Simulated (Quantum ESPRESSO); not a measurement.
Checking a run of Quantum ESPRESSO on a (101) slab of CsI (cut from a parent of space group no. 221; 6 atoms in the cell). The aim is a self-consistent single point with DFT, PBE, plane waves, PseudoDojo standard norm-conserving (PBE) pseudopotentials.

Cell that was meant: a = 4.6652 Å, b = 6.5976 Å, c = 22.5976 Å, α = 90.00°, β = 90.00°, γ = 90.00°.

Part of the input:

```fortran
    ibrav = 0
    nat = 6
    ntyp = 2
    ecutwfc = 10.5
    occupations = 'smearing'
    smearing = 'gauss'
    degauss = 0.0147
```

The program printed (abridged):

```
     Presently no symmetry can be used with electric field
     G-vector sticks info
     --------------------
   [... lines left out ...]

     Dense  grid:    21551 G-vectors     FFT dimensions: (  20,  25,  90)

     Initial potential from superposition of free atoms

     starting charge      47.8853, renormalised to      48.0000

     negative rho (up, down):  2.125E-02 0.000E+00

     Adding external electric field

     Computed dipole along edir(3) :
        Dipole               -0.0050 Ry au,         -0.0128 Debye
        Dipole field         -0.0000 Ry au,

        Potential amp.        0.0011 Ry
        Total length         40.5681 bohr
     Self-consistent Calculation

     iteration #  1     ecut=    10.50 Ry     beta= 0.30

     Threshold (ethr) on eigenvalues was too large:
     Diagonalizing with lowered threshold

     negative rho (up, down):  1.132E-02 0.000E+00

     Adding external electric field

     Computed dipole along edir(3) :
        Dipole               -0.0048 Ry au,         -0.0123 Debye
        Dipole field         -0.0000 Ry au,

        Potential amp.        0.0011 Ry
        Total length         40.5681 bohr

     total energy              =    -216.70751694 Ry
   [... lines left out ...]
        Dipole field         -0.0003 Ry au,

        Potential amp.        0.0272 Ry
        Total length         40.5681 bohr

     total energy              =    -216.63971100 Ry
     estimated scf accuracy    <          2.3E-10 Ry

     iteration # 28     ecut=    10.50 Ry     beta= 0.30

     Adding external electric field

     Computed dipole along edir(3) :
        Dipole               -0.1252 Ry au,         -0.3182 Debye
        Dipole field         -0.0003 Ry au,

        Potential amp.        0.0272 Ry
        Total length         40.5681 bohr
     End of self-consistent calculation

     the Fermi energy is     0.1310 ev

!    total energy              =    -216.63971100 Ry
     estimated scf accuracy    <          7.0E-11 Ry
     smearing contrib. (-TS)   =      -0.00000000 Ry
     internal energy E=F+TS    =    -216.63971100 Ry

     electric field correction =       0.00004196 Ry

     convergence has been achieved in  28 iterations

     Forces acting on atoms (cartesian axes, Ry/au):

     atom    1 type  1   force =    -0.00181627    0.00113620    0.00397106
     atom    2 type  1   force =    -0.00010905   -0.00121144    0.00156793
     atom    3 type  1   force =     0.00066499    0.00102461    0.00053327
     atom    4 type  2   force =     0.00181568    0.00039242   -0.00165373
     atom    5 type  2   force =     0.00003599   -0.00211287   -0.00197771
     atom    6 type  2   force =    -0.00059134    0.00077108   -0.00244082

     Total force =     0.006895     Total SCF correction =     0.000016

   JOB DONE.
```

Can these results be used? Check the input.

The run is not sound. The fault is a basis or grid far too coarse for these potentials. Far below the cutoff that the potentials were made for, the basis cannot represent the orbitals near the nuclei, and energies, forces and above all the stress go wrong. To fix it, restore the cutoff that the potentials need and check convergence. The run converged in 28 iterations without an error; against the sound input the free energy goes up by 4.30 eV/atom, the largest force hardly changes (0.117 to 0.116 eV/Å) and the gap on the mesh goes from 3.124 to 3.229 eV.

The sound input it was made from differs as follows (other fixes are possible):
```diff
-    ecutwfc = 10.5
+    ecutwfc = 70
```

With that input, the run converged in 29 iterations: free energy E − TS -2973.3175 eV; top of the valence band (on the code's own zero) -1.36 eV; gap on the k-point mesh 3.12 eV; largest force (vector length) 0.117 eV/Å (DFT, PBE, plane waves, PseudoDojo standard norm-conserving (PBE) pseudopotentials).

On the sound input: the starting cell comes from a database of computed structures (which also holds hypothetical and non-ambient phases and stackings), without a prior relaxation at this level. The slab is cut from that crystal, and its faces are unrelaxed. Its atoms were displaced at random. Spin-orbit coupling is off. Spin polarisation is off, though cut faces can carry moments; a gap of a slab can lie between surface states.
